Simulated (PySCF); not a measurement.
Gas-phase reaction: 2 C2H5F + 2 C3H4 (allene) ⇌ CF2 + 3 C3H6 (propylene)

Energies from PySCF (xtb for GFN2), thermal terms from the rigid-rotor harmonic-oscillator model, ideal gas at 1 bar. † marks an energy on the PBE0/def2-TZVP geometry and frequencies; other levels use their own. 6-31G* has spherical d functions here. All species are closed-shell singlets. B3LYP is the form with VWN-RPA correlation. The harmonic model lacks anharmonicity and excited electronic states, which grow with temperature; levels with a mode under 35 cm⁻¹ are left out. Internal rotation in C2H5F, C3H6 (propylene) is treated as a harmonic vibration of one conformer, which makes the entropy rough.

ΔH° and ΔS° at 298 K: B3LYP/def2-TZVP† 57 kJ, 22 J/K; BLYP/def2-TZVP† 61 kJ, 22 J/K; GFN2-xTB 157 kJ, 20 J/K; HF/6-31G* 3 kJ, 24 J/K.

### Question
With the heat capacities included, give log10 K (1 bar) at 500, 600, 800, 1800, 2500 K from B3LYP/def2-TZVP†, BLYP/def2-TZVP†, GFN2-xTB, HF/6-31G*.

### Answer
| T (K) | B3LYP/def2-TZVP† | BLYP/def2-TZVP† | GFN2-xTB | HF/6-31G* |
|---|---|---|---|---|
| 500 | -4.8 | -5.3 | -15.4 | 0.9 |
| 600 | -3.9 | -4.2 | -12.7 | 0.9 |
| 800 | -2.6 | -2.9 | -9.3 | 1.0 |
| 1800 | -0.6 | -0.7 | -3.7 | 1.1 |
| 2500 | -0.1 | -0.2 | -2.4 | 1.1 |
